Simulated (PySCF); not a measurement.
Gas-phase reaction: 3 GaH3 + 2 N2 → 3 GaNH2 + NH3

Method: PySCF energies plus ideal-gas RRHO corrections (1 bar). † marks an energy on the PBE0/def2-TZVP geometry and frequencies; other levels use their own. MP2 and CCSD(T) freeze the core. 6-31G* has spherical d functions here. All species are closed-shell singlets. B3LYP is the form with VWN-RPA correlation. Ga: all electrons, no relativistic terms. GaH3, GaNH2: computed as isolated molecules; such fragments, hydroxides, amides, oligomers or adducts are transient or little studied in the gas. MP2 isn't extrapolated to the basis-set limit. CCSD(T) isn't extrapolated to the basis-set limit.

```json
[
 {"level": "B3LYP/6-31G*", "ΔH°(298 K), kJ": "…"},
 {"level": "B3LYP/def2-TZVP†", "ΔH°(298 K), kJ": "…"},
 {"level": "BLYP/def2-TZVP†", "ΔH°(298 K), kJ": "…"},
 {"level": "CCSD(T)/def2-TZVPP†", "ΔH°(298 K), kJ": "-129"},
 {"level": "MP2/def2-SVP†", "ΔH°(298 K), kJ": "-36"},
 {"level": "MP2/def2-TZVPP†", "ΔH°(298 K), kJ": "-135"},
 {"level": "PBE0/def2-SVP†", "ΔH°(298 K), kJ": "-186"},
 {"level": "ωB97M-V/def2-TZVP†", "ΔH°(298 K), kJ": "…"}
]
```

Complete the blanks.


- B3LYP/6-31G*, ΔH°(298 K), kJ: -164
- B3LYP/def2-TZVP†, ΔH°(298 K), kJ: -201
- BLYP/def2-TZVP†, ΔH°(298 K), kJ: -202
- ωB97M-V/def2-TZVP†, ΔH°(298 K), kJ: -171
